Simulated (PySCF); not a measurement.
Gas-phase reaction: Ga2H6 + 4 NH2 = 2 GaH3.NH3 + 2 NH

Method: PySCF energies plus ideal-gas RRHO corrections (1 bar). † marks an energy on the PBE0/def2-TZVP geometry and frequencies. CCSD(T) freezes the core. Open shells (unrestricted): NH2 (multiplicity 2), NH (multiplicity 3); the rest are closed-shell singlets. B3LYP is the form with VWN-RPA correlation. Ga: all electrons, no relativistic terms. Adducts (GaH3.NH3) have no counterpoise correction, and HF, PBE, BLYP, B3LYP and PBE0 lack dispersion. Ga2H6, GaH3.NH3: computed as isolated molecules; such fragments, hydroxides, amides, oligomers or adducts are transient or little studied in the gas. CCSD(T) isn't extrapolated to the basis-set limit; its ΔH°(298 K) is -242.6 kJ in def2-SVP and -193.2 kJ in def2-TZVPP. The harmonic model lacks anharmonicity and excited electronic states, which grow with temperature; levels with a mode under 35 cm⁻¹ are left out. Soft modes under 120 cm⁻¹ make the harmonic entropy rough for GaH3.NH3.

ΔH° and ΔS° at 298 K: B3LYP/def2-TZVP† -161 kJ, -146 J/K; BLYP/def2-TZVP† -144 kJ, -146 J/K; CCSD(T)/def2-TZVPP† -193 kJ, -146 J/K.

### Question
With the heat capacities included, give log10 K (1 bar) at 600, 1200, 1400, 1600, 1800 K from B3LYP/def2-TZVP†, BLYP/def2-TZVP†, CCSD(T)/def2-TZVPP†.

### Answer
| T (K) | B3LYP/def2-TZVP† | BLYP/def2-TZVP† | CCSD(T)/def2-TZVPP† |
|---|---|---|---|
| 600 | 6.4 | 4.9 | 9.2 |
| 1200 | -0.4 | -1.1 | 1.1 |
| 1400 | -1.3 | -1.9 | -0.1 |
| 1600 | -1.9 | -2.5 | -0.9 |
| 1800 | -2.4 | -2.9 | -1.5 |
